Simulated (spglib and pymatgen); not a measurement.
An unreduced description of a crystal follows.

```yaml
crystal:
  lattice:
    - [2.74385, 4.75249, 0.00000]
    - [-2.74385, 4.75249, 0.00000]
    - [2.74385, 4.75249, 4.35114]
  atoms:
    - { symbol: Os, position: [0.33853, 0.30266, 0.99632] }
    - { symbol: Os, position: [0.50520, 0.96933, 0.49632] }
    - { symbol: Tc, position: [0.83753, 0.80167, 0.99632] }
    - { symbol: Tc, position: [0.34052, 0.80167, 0.99632] }
    - { symbol: Tc, position: [0.50320, 0.47033, 0.49632] }
    - { symbol: Tc, position: [0.83753, 0.30466, 0.99632] }
    - { symbol: Tc, position: [0.00619, 0.96734, 0.49632] }
    - { symbol: Tc, position: [0.00619, 0.47033, 0.49632] }
```

Q: Reduce this cell to its standard setting and name the space group.

A: Hexagonal, point group 6/mmm, Pearson symbol hP8; the primitive cell holds 8 atoms. Sites, in one of the equivalent choices of origin:

Space group P6₃/mmc (No. 194); a = 5.488 Å, b = 5.488 Å, c = 4.351 Å, α = 90.00°, β = 90.00°, γ = 120.00°

```
atom  site  symmetry       x       y       z
----  ----  --------  ------  ------  ------
Tc      6h       mm2  0.1657  0.3313  0.2500
Os      2d      -6m2  0.6667  0.3333  0.2500
```

Structure: Materials Project mp-862779, relaxed with DFT. Analysis: spglib and pymatgen, 0.01 Å.
